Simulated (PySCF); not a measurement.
FIMg (SMILES [F][Mg][I]), singlet, at a GFN2-xTB geometry (such geometries of metal compounds can be far from the true shape) (core potentials on I). Base run: HF/def2-SVP in PySCF.

PySCF was given this input:
```python
from pyscf import gto, scf, solvent

mol = gto.M(
    atom='''
Mg    1.514763   -0.068384   -0.707325
F     2.324004    0.848303   -1.890468
I    -0.737607   -0.128568    0.481172
''',
    basis='def2-svp',
    ecp={'I': 'def2-svp'},
    charge=0,
    spin=0,
    verbose=4,
)

mf = scf.RHF(mol)
mf.kernel()
```

The base run was repeated with changes; each row names its change, and settings that it needs were set with it.

```json
[
 {"change": "base", "ΔE vs base (kcal/mol)": "0.000", "dipole (D)": "4.01", "HOMO-LUMO gap (eV)": "9.70"},
 {"change": "model = IEF-PCM; solvent = acetonitrile", "ΔE vs base (kcal/mol)": "(withheld)", "dipole (D)": "(withheld)", "HOMO-LUMO gap (eV)": "(withheld)"},
 {"change": "model = IEF-PCM; solvent = 2-propanol; r_probe = 0.5", "ΔE vs base (kcal/mol)": "-10.31", "dipole (D)": "4.70", "HOMO-LUMO gap (eV)": "10.54"},
 {"change": "model = IEF-PCM; solvent = 2-propanol", "ΔE vs base (kcal/mol)": "-23.27", "dipole (D)": "5.19", "HOMO-LUMO gap (eV)": "10.97"},
 {"change": "model = COSMO; solvent = 2-propanol", "ΔE vs base (kcal/mol)": "-23.14", "dipole (D)": "5.19", "HOMO-LUMO gap (eV)": "10.96"},
 {"change": "model = IEF-PCM; solvent = 2-propanol; vdw_scale = 1.0", "ΔE vs base (kcal/mol)": "(withheld)", "dipole (D)": "(withheld)", "HOMO-LUMO gap (eV)": "(withheld)"},
 {"change": "model = IEF-PCM; solvent = 2-propanol; lebedev_order = 41", "ΔE vs base (kcal/mol)": "-23.30", "dipole (D)": "5.19", "HOMO-LUMO gap (eV)": "10.98"},
 {"change": "model = IEF-PCM; solvent = dichloromethane", "ΔE vs base (kcal/mol)": "-21.04", "dipole (D)": "5.06", "HOMO-LUMO gap (eV)": "10.85"},
 {"change": "model = IEF-PCM; solvent = 2-propanol; lebedev_order = 11", "ΔE vs base (kcal/mol)": "-23.20", "dipole (D)": "5.19", "HOMO-LUMO gap (eV)": "10.94"},
 {"change": "model = IEF-PCM; solvent = tetrahydrofuran", "ΔE vs base (kcal/mol)": "-20.23", "dipole (D)": "5.02", "HOMO-LUMO gap (eV)": "10.81"},
 {"change": "model = IEF-PCM; solvent = 2-propanol; vdw_scale = 1.4", "ΔE vs base (kcal/mol)": "(withheld)", "dipole (D)": "(withheld)", "HOMO-LUMO gap (eV)": "(withheld)"},
 {"change": "model = IEF-PCM; solvent = 2-propanol; vdw_scale = 1.1", "ΔE vs base (kcal/mol)": "-31.78", "dipole (D)": "5.45", "HOMO-LUMO gap (eV)": "11.12"}
]
```

### Question
What belongs in the gaps?

### Answer

- model = IEF-PCM; solvent = acetonitrile, ΔE vs base (kcal/mol): -24.21
- model = IEF-PCM; solvent = acetonitrile, dipole (D): 5.24
- model = IEF-PCM; solvent = acetonitrile, HOMO-LUMO gap (eV): 11.02
- model = IEF-PCM; solvent = 2-propanol; vdw_scale = 1.0, ΔE vs base (kcal/mol): -43.98
- model = IEF-PCM; solvent = 2-propanol; vdw_scale = 1.0, dipole (D): 5.79
- model = IEF-PCM; solvent = 2-propanol; vdw_scale = 1.0, HOMO-LUMO gap (eV): 11.21
- model = IEF-PCM; solvent = 2-propanol; vdw_scale = 1.4, ΔE vs base (kcal/mol): -13.15
- model = IEF-PCM; solvent = 2-propanol; vdw_scale = 1.4, dipole (D): 4.81
- model = IEF-PCM; solvent = 2-propanol; vdw_scale = 1.4, HOMO-LUMO gap (eV): 10.65

The base is the gas phase, so ΔE is the electrostatic part of solvation at a fixed geometry, without cavity and dispersion terms.
